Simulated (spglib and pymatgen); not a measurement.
Space group P4/nmm, origin choice 1 (No. 129); a = b = 6.659 Å, c = 4.553 Å, α = β = γ = 90.00°

```tsv
atom	site	symmetry	x	y	z
Li	4e	..2/m	0.2500	0.2500	0.5000
Ti	2c	4mm	0.0000	0.5000	0.1044
Ge	2a	-4m2	0.0000	0.0000	0.0000
O	8i	.m.	0.0000	0.2136	0.2315
O	2c	4mm	0.5000	0.0000	0.2726
```

Treat the ions as point charges Li +1, Ti +4, Ge +4, O -2: what are the Madelung potentials and the lattice sum per formula unit?

Ewald energy -317.90 eV per Li2TiGeO5 (-30673 kJ/mol). Potentials: Li (4e) -16.02 V, Ti (2c) -42.75 V, Ge (2a) -43.39 V, O (8i) 26.62 V, O (2c) 23.09 V (zero of potential: the cell average). This is the point-charge term alone, without repulsion, polarisation or covalency.

Structure: Materials Project mp-13182, relaxed with DFT. By spglib and pymatgen, symprec 0.01 Å.
